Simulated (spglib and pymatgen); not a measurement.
Film: K2SnBr6, Fm-3m (No. 225), a = b = c = 10.6475 Å, α = β = γ = 90.00°.

Substrate: GaN, P6₃mc (No. 186), a = b = 3.1889 Å, c = 5.1924 Å, α = β = 90.00°, γ = 120.00°; face (100).

Q: Find a small coincidence cell for low-index faces of K2SnBr6 on GaN (100), and its misfit.

A: This is not unique; one that fits is lattice matching after Zur and McGill, cells up to 250 Å², about 3 % in length and 1 % in angle, strain as put on the film; geometry alone, chemistry at the interface ignored.

```tsv
film face	film meshes	substrate meshes	area (Å²)	side 1 (Å)	side 2 (Å)	angle (°)	strain 1 (%)	strain 2 (%)
(001)	3	10	165.6	10.38	16.77	72.0	-2.5	-0.4
(110)	3	14	231.8	10.38	22.32	90.0	-2.5	-1.2
(111)	none	–	–	–	–	–	–	–
(211)	none	–	–	–	–	–	–	–
```

GaN: Coordinates from mp-804 of the Materials Project (computed, not measured).

Structure: Materials Project mp-568333, relaxed with DFT. Worked out with spglib and pymatgen to 0.01 Å.
